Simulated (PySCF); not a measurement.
Gas-phase reaction: 2 SiHF2 + 2 SiCl3F ⇌ SiH2Cl2 + 3 SiF2 + 4 Cl

Computed with PySCF (xtb for GFN2) and rigid-rotor harmonic-oscillator thermochemistry at 1 bar. † marks an energy on the PBE0/def2-TZVP geometry and frequencies; other levels use their own. CCSD(T) freezes the core. Open shells (unrestricted): SiHF2 (multiplicity 2), Cl (multiplicity 2, electronic degeneracy 6); the rest are closed-shell singlets. GFN2 has no spin-polarisation term. Spin-orbit splitting is ignored; it lowers the true energy and changes the entropy of Cl. SiHF2: computed as isolated molecules; such fragments, hydroxides, amides, oligomers or adducts are transient or little studied in the gas. CCSD(T) isn't extrapolated to the basis-set limit; its ΔH°(298 K) is 1092.1 kJ in def2-SVP and 1202.3 kJ in def2-TZVPP. The harmonic model lacks anharmonicity and excited electronic states, which grow with temperature; levels with a mode under 35 cm⁻¹ are left out.

| level | ΔE electronic, kJ | ΔH°(298 K), kJ | ΔS°(298 K), J/K | ΔG°(600 K), kJ |
|---|---|---|---|---|
| BLYP/def2-TZVP† | 1127 | 1115 | 523 | 801 |
| CCSD(T)/def2-SVP† | 1104 | 1092 | 523 | 778 |
| GFN2-xTB | 1094 | 1082 | 498 | 784 |
| r2SCAN/def2-TZVP† | 1359 | 1347 | 523 | 1033 |
| LDA/def2-TZVP† | 1481 | 1469 | 523 | 1155 |
| ωB97X-V/def2-TZVP† | 1280 | 1268 | 523 | 954 |
ΔH° is lowest at GFN2-xTB and highest at LDA/def2-TZVP†. No reference value is set beside these.
